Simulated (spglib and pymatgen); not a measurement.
Data:

```yaml
crystal:
  lattice:
    - [6.62118, -1.83022, 0.00000]
    - [6.62118, 1.83022, 0.00000]
    - [-2.97595, 0.00000, 5.58241]
  atoms:
    - { symbol: Zr, position: [0.50063, 0.50063, 0.50779] }
    - { symbol: Zr, position: [0.00244, 0.00244, 0.99458] }
    - { symbol: Co, position: [0.67692, 0.67692, 0.00333] }
    - { symbol: S, position: [0.37346, 0.37346, 0.70876] }
    - { symbol: S, position: [0.87430, 0.87430, 0.21356] }
    - { symbol: S, position: [0.62675, 0.62675, 0.29722] }
    - { symbol: S, position: [0.13499, 0.13499, 0.79811] }
```

What is the symmetry of this crystal? Give space group, standard cell and sites.

Monoclinic, point group m, Pearson symbol mS14; the primitive cell holds 7 atoms. Sites, in one of the equivalent choices of origin:

Space group Cm (No. 8); a = 13.2424 Å, b = 3.6604 Å, c = 6.3261 Å, α = γ = 90.00°, β = 118.06°

```csv
atom,site,symmetry,x,y,z
Zr,2a,m,0.4994,0.0000,0.4922
Zr,2a,m,0.4976,0.5000,0.0054
Co,2a,m,0.3231,0.0000,0.9967
S,2a,m,0.1265,0.5000,0.2912
S,2a,m,0.1257,0.0000,0.7864
S,2a,m,0.3733,0.0000,0.7028
S,2a,m,0.3650,0.5000,0.2019
```

Coordinates from mp-1215573 of the Materials Project (computed, not measured). Worked out with spglib and pymatgen to 0.01 Å.
